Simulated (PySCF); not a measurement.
Gas-phase reaction: 2 SiOCl2 → SiO2 + Si + 4 Cl

Computed with PySCF and rigid-rotor harmonic-oscillator thermochemistry at 1 bar. † marks an energy on the PBE0/def2-TZVP geometry and frequencies. Open shells (unrestricted): Si (multiplicity 3, electronic degeneracy 9), Cl (multiplicity 2, electronic degeneracy 6); the rest are closed-shell singlets. Spin-orbit splitting is ignored; it lowers the true energy and changes the entropy of Si, Cl. B3LYP is the form with VWN-RPA correlation. SiOCl2: computed as isolated molecules; such fragments, hydroxides, amides, oligomers or adducts are transient or little studied in the gas. The harmonic model lacks anharmonicity and excited electronic states, which grow with temperature; levels with a mode under 35 cm⁻¹ are left out.

ΔH° and ΔS° at 298 K: B3LYP/def2-TZVP† 1508 kJ, 470 J/K; M06-2X/def2-TZVP† 1595 kJ, 470 J/K; r2SCAN/def2-TZVP† 1613 kJ, 470 J/K.

Q: With the heat capacities included, give log10 K (1 bar) at 500, 600, 1000, 1600, 2500 K from B3LYP/def2-TZVP†, M06-2X/def2-TZVP†, r2SCAN/def2-TZVP†.

A: 
| T (K) | B3LYP/def2-TZVP† | M06-2X/def2-TZVP† | r2SCAN/def2-TZVP† |
|---|---|---|---|
| 500 | -132.9 | -142.0 | -143.9 |
| 600 | -106.6 | -114.1 | -115.7 |
| 1000 | -53.9 | -58.5 | -59.4 |
| 1600 | -24.3 | -27.1 | -27.7 |
| 2500 | -6.5 | -8.3 | -8.7 |
